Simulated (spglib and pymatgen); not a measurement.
```cif
data_Ge4Pr4Si4
_chemical_formula_sum 'Pr4 Si4 Ge4'
_space_group_name_H-M_alt 'Imma'
_space_group_IT_number 74
_space_group_name_Hall '-I 2b 2'
_cell_length_a 4.13755
_cell_length_b 4.23314
_cell_length_c 15.45477
_cell_angle_alpha 90.000
_cell_angle_beta 90.000
_cell_angle_gamma 90.000
loop_
_atom_site_label
_atom_site_type_symbol
_atom_site_symmetry_multiplicity
_atom_site_Wyckoff_symbol
_atom_site_fract_x
_atom_site_fract_y
_atom_site_fract_z
_atom_site_occupancy
Pr1 Pr 4 e 0.00000 0.25000 0.63093 1
Si1 Si 4 e 0.00000 0.25000 0.21177 1
Ge1 Ge 4 e 0.00000 0.25000 0.04791 1
```

Task: How many optical modes are there at Γ, of which symmetry, and which show in IR and Raman spectra?

Result: Point group mmm, 6 atoms in the primitive cell, 18 modes. Γ = 3Ag + 3B2g + 3B3g + 3B1u + 3B2u + 3B3u. Acoustic: B1u + B2u + B3u. IR active: 2B1u + 2B2u + 2B3u. Raman active: 3Ag + 3B2g + 3B3g. Silent: none. (Labels as in phonopy's character tables, standard setting.)

Task: State what symmetry allows for the dielectric, piezoelectric and elastic tensors.

Result: 
```
Quantity                                                                                Value
------------------------  -------------------------------------------------------------------
Point group                                                                               mmm
Centre of inversion                                                                       yes
Chiral (Sohncke) group                                                                     no
Spontaneous polarisation                                                            forbidden
Dielectric tensor                                       3 independent; non-zero ε11, ε22, ε33
Piezoelectric tensor                                                                 all zero
Elastic tensor            9 independent; non-zero C11, C12, C13, C22, C23, C33, C44, C55, C66
```

(Cartesian frame: a along x, b in the xy plane; Voigt indices.)

Coordinates from mp-1077510 of the Materials Project (computed, not measured). By spglib and pymatgen, symprec 0.01 Å.
